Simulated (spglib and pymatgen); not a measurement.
Re(TeCl6)2: a form to analyse

```
CELL_PARAMETERS angstrom
      6.62770     0.00000     0.00000
      3.12290     6.41657     0.00000
      0.41603     3.74434    10.21273
ATOMIC_POSITIONS crystal
  Re 0.00000 0.00000 0.00000
  Te 0.25711 0.49708 0.75703
  Te 0.74289 0.50292 0.24297
  Cl 0.97543 0.72561 0.57896
  Cl 0.02457 0.27439 0.42104
  Cl 0.43078 0.73041 0.70064
  Cl 0.56922 0.26959 0.29936
  Cl 0.60507 0.21547 0.98708
  Cl 0.39493 0.78453 0.01292
  Cl 0.99648 0.76397 0.21024
  Cl 0.00352 0.23603 0.78976
  Cl 0.93106 0.77975 0.90171
  Cl 0.06894 0.22025 0.09829
  Cl 0.51611 0.73253 0.35398
  Cl 0.48389 0.26747 0.64602
```

### Question
Give the reciprocal lattice vectors (with 2π) and the volume of the Brillouin zone.

### Answer
rows in 1/Å:
```
 0.9480  -0.4614   0.1305
 0.0000   0.9792  -0.3590
 0.0000   0.0000   0.6152
```

Zone volume 0.5711 Å⁻³.

### Question
How many irreducible k-points remain of a Γ-centred 8×8×6 mesh, with time reversal?

### Answer
196 of 384.

The structure is the DFT-relaxed one (GGA, GGA+U or r2SCAN) of Materials Project entry mp-28633. Analysis: spglib and pymatgen, 0.01 Å.
